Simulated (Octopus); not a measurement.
Octopus 16.4 input:

```
CalculationMode = gs
UnitsOutput = eV_Angstrom
PseudopotentialSet = hgh_lda
XCFunctional = lda_x + lda_c_pw
Radius = 4.5
Spacing = 0.17*angstrom
MaximumIter = 120
%Species
 "K" | species_pseudo | set | pseudodojo_lda
 "I" | species_pseudo | set | pseudodojo_lda
%
%Coordinates
 "K" | 0.0000*angstrom | 0.0000*angstrom | -1.5796*angstrom
 "I" | 0.0000*angstrom | 0.0000*angstrom | 1.5796*angstrom
%
```

The run converges and reports ε(HOMO) = -0.30 eV, a total energy of -1161.22 eV and 21203 grid points. It was meant to describe KI.

Question: Can this run be trusted? If not, what should change?

Answer: Radius has no unit, so it is read in bohr: the box is about half as wide as meant. Write Radius = …*angstrom. The intended input gives -4.53 eV, -1169.12 eV and 116995 points.
